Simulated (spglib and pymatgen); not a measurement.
A powder of Ti$_{3}$Cu$_{4}$ is tetragonal.

Simulated powder pattern, Cu Kα1, λ = 1.54056 Å (kinematic, ideal powder, no thermal factors, no anomalous dispersion; the 18 strongest lines at most, above 1 %, up to 2θ = 90°):

| 2θ (°) | I/Imax (%) |
|---|---|
| 8.93 | 8.1 |
| 17.91 | 6.7 |
| 31.74 | 1.3 |
| 40.94 | 63 |
| 43.17 | 100 |
| 45.01 | 2.8 |
| 50.78 | 4.7 |
| 59.26 | 2.2 |
| 59.28 | 19 |
| 62.46 | 1.0 |
| 66.02 | 5.1 |
| 76.11 | 32 |
| 80.69 | 11 |
| 81.77 | 2.0 |
| 88.74 | 1.3 |
| 88.76 | 5.7 |

### Question
What lattice and cell parameters give these lines?

### Answer
Centring I, a = b = 3.1149 Å, c = 19.7936 Å, α = β = γ = 90.00°. Lines: 8.93° (002), 17.91° (004), 31.74° (103), 40.94° (110), 43.17° (107), 45.01° (114), 50.78° (109), 59.26° (1 0 11), 59.28° (200), 62.46° (204), 66.02° (0 0 14), 76.11° (217), 80.69° (1 1 14), 81.77° (219), 88.74° (2 1 11), 88.76° (220). The structure behind the pattern has space group I4/mmm (No. 139); the lines alone need not fix it.

Coordinates from mp-2643 of the Materials Project (computed, not measured). Worked out with spglib and pymatgen to 0.01 Å.
